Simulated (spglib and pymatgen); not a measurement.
TlHg: a form to analyse

```
CELL_PARAMETERS angstrom
      1.73771     1.00327     5.41429
     -1.73771     1.00327     5.41429
      0.00000    -2.00653     5.41429
ATOMIC_POSITIONS crystal
  Tl 0.50000 0.50000 0.50000
  Hg 0.00000 0.00000 0.00000
```

### Question
Compute the reciprocal basis b1, b2, b3 (a_i·b_j = 2π δ_ij).

### Answer
rows in 1/Å:
```
 1.8079   1.0438   0.3868
-1.8079   1.0438   0.3868
 0.0000  -2.0876   0.3868
```

Zone volume 4.380 Å⁻³.

### Question
How many irreducible k-points remain of a Γ-centred 15×15×15 mesh, with time reversal?

### Answer
344 of 3375.

Structure: Materials Project mp-1216519, relaxed with DFT. By spglib and pymatgen, symprec 0.01 Å.
